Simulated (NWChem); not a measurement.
System: CH₄F₂SSi; SMILES F[Si](S)(C)F

The following NWChem deck was run.

```
start job
memory heap 200 mb stack 900 mb global 1100 mb
geometry units angstroms noautosym nocenter noautoz
  C     -1.674769     1.116152     0.000000
  Si     0.015395     0.354666     0.000000
  F      0.881446     0.861926     1.288310
  F      0.881446     0.861926    -1.288310
  S     -0.127837    -1.776323     0.000000
  H     -2.243066     0.807521     0.899762
  H     -1.593486     2.221710     0.000000
  H     -2.243066     0.807521    -0.899762
  H      1.224993    -1.943526     0.000000
end
basis spherical
  * library def2-svp
end
dft
  xc m05-2x
  iterations 150
end
cosmo
  do_cosmo_smd true
  solvent propanol
end
task dft energy
```

Coordinates come from a PBE-D3(BJ)/def2-SVP optimisation. Solvent: 1-propanol.

Level: M05-2X/def2-SVP with SMD (1 M gas to 1 M solution), gas-phase geometry. Reactions with the solvent are ignored.

Problem. What results follow from this input? (M05-2X/def2-SVP, SMD on the gas-phase geometry.) Quantities: solvation free energy (kcal/mol); cavity-dispersion-structure term (kcal/mol); dipole in solution (D).

Solution. The solvation free energy (kcal/mol) is -5.7. The cavity-dispersion-structure term (kcal/mol) comes out as -0.4 and the dipole in solution (D) comes out as 1.58.
